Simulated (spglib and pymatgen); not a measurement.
Given:

```yaml
crystal:
  lattice:
    - [10.65925, 0.00000, 0.00000]
    - [0.00000, 3.93997, 0.00000]
    - [0.00000, 0.00000, 12.62328]
  atoms:
    - { symbol: Eu, position: [0.78322, 0.25000, 0.00134] }
    - { symbol: Eu, position: [0.21678, 0.75000, 0.99866] }
    - { symbol: Eu, position: [0.71678, 0.75000, 0.50134] }
    - { symbol: Eu, position: [0.28322, 0.25000, 0.49866] }
    - { symbol: Eu, position: [0.01675, 0.25000, 0.73684] }
    - { symbol: Eu, position: [0.98325, 0.75000, 0.26316] }
    - { symbol: Eu, position: [0.48325, 0.75000, 0.23684] }
    - { symbol: Eu, position: [0.51675, 0.25000, 0.76316] }
    - { symbol: Cu, position: [0.23262, 0.25000, 0.22390] }
    - { symbol: Cu, position: [0.76738, 0.75000, 0.77610] }
    - { symbol: Cu, position: [0.26738, 0.75000, 0.72390] }
    - { symbol: Cu, position: [0.73262, 0.25000, 0.27610] }
    - { symbol: S, position: [0.05751, 0.25000, 0.11202] }
    - { symbol: S, position: [0.94249, 0.75000, 0.88798] }
    - { symbol: S, position: [0.44249, 0.75000, 0.61202] }
    - { symbol: S, position: [0.55751, 0.25000, 0.38798] }
    - { symbol: S, position: [0.39037, 0.25000, 0.09915] }
    - { symbol: S, position: [0.60963, 0.75000, 0.90085] }
    - { symbol: S, position: [0.10963, 0.75000, 0.59915] }
    - { symbol: S, position: [0.89037, 0.25000, 0.40085] }
    - { symbol: S, position: [0.26048, 0.25000, 0.82900] }
    - { symbol: S, position: [0.73952, 0.75000, 0.17100] }
    - { symbol: S, position: [0.23952, 0.75000, 0.32900] }
    - { symbol: S, position: [0.76048, 0.25000, 0.67100] }
```

Question: Find the space group, the conventional cell and the occupied Wyckoff positions.

Answer: Orthorhombic, point group mmm, Pearson symbol oP24; the primitive cell holds 24 atoms. Sites, in one of the equivalent choices of origin:

Space group Pnma (No. 62); a = 10.659 Å, b = 3.940 Å, c = 12.623 Å, α = 90.00°, β = 90.00°, γ = 90.00°

| atom | site | symmetry | x | y | z |
|---|---|---|---|---|---|
| Eu | 4c | .m. | 0.2832 | 0.2500 | 0.4987 |
| Eu | 4c | .m. | 0.0167 | 0.2500 | 0.7368 |
| Cu | 4c | .m. | 0.2326 | 0.2500 | 0.2239 |
| S | 4c | .m. | 0.0575 | 0.2500 | 0.1120 |
| S | 4c | .m. | 0.3904 | 0.2500 | 0.0991 |
| S | 4c | .m. | 0.2395 | 0.7500 | 0.3290 |

Coordinates from mp-1192020 of the Materials Project (computed, not measured). Analysis: spglib and pymatgen, 0.01 Å.
